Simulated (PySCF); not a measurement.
Gas-phase reaction: 2 C2HF5 + C4H10 (n-butane) = 2 C2F5 + 4 CH3

Method: PySCF energies plus ideal-gas RRHO corrections (1 bar). S°(298 K) at PBE0/def2-TZVP differs from the NASA 1993 table for C4H10 (n-butane) (-9 J/mol/K); whether the harmonic model or the table's entry is off was not settled. † marks an energy on the PBE0/def2-TZVP geometry and frequencies; other levels use their own. MP2 freezes the core. 6-31G* has spherical d functions here. Open shells (unrestricted): C2F5 (multiplicity 2), CH3 (multiplicity 2); the rest are closed-shell singlets. B3LYP is the form with VWN-RPA correlation. C2F5: computed as isolated molecules; such fragments, hydroxides, amides, oligomers or adducts are transient or little studied in the gas. MP2 isn't extrapolated to the basis-set limit; its ΔH°(298 K) is 1164.4 kJ in def2-SVP and 1174.4 kJ in def2-TZVPP. The harmonic model lacks anharmonicity and excited electronic states, which grow with temperature; levels with a mode under 35 cm⁻¹ are left out. Internal rotation in C2HF5, C4H10 (n-butane), C2F5 is treated as a harmonic vibration of one conformer, which makes the entropy rough.

```tsv
level	ΔE electronic, kJ	ΔH°(298 K), kJ	ΔS°(298 K), J/K	ΔG°(800 K), kJ
B3LYP/6-31G*	1167	1087	498	676
HF/6-31G*	881	787	511	363
MP2/def2-TZVPP†	1252	1174	493	769
PBE/def2-SVP	1210	1134	497	726
PBE/def2-TZVP†	1171	1093	493	687
r2SCAN/def2-TZVP†	1100	1022	493	616
LDA/def2-TZVP†	1400	1322	493	916
ωB97X-V/def2-TZVP†	1223	1145	493	739
```
ΔH° is lowest at HF/6-31G* and highest at LDA/def2-TZVP†. No reference value is set beside these.
